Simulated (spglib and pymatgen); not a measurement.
Space group P4/mmm (No. 123); a = b = 3.2024 Å, c = 15.8271 Å, α = β = γ = 90.00°

```csv
atom,site,symmetry,x,y,z
Ta,2g,4mm,0.0000,0.0000,0.1046
Ta,2g,4mm,0.0000,0.0000,0.3052
Ta,1b,4/mmm,0.0000,0.0000,0.5000
Ta,1c,4/mmm,0.5000,0.5000,0.0000
Ru,2h,4mm,0.5000,0.5000,0.2091
Ru,2h,4mm,0.5000,0.5000,0.4022
```

### Question
How many optical modes are there at Γ, of which symmetry, and which show in IR and Raman spectra?

### Answer
Point group 4/mmm, 10 atoms in the primitive cell, 30 modes. Γ = 4A1g + 4Eg + 6A2u + 6Eu. Acoustic: A2u + Eu. IR active: 5A2u + 5Eu. Raman active: 4A1g + 4Eg. Silent: none. (Labels as in phonopy's character tables, standard setting.)

Coordinates from mp-1218044 of the Materials Project (computed, not measured). Worked out with spglib and pymatgen to 0.01 Å.
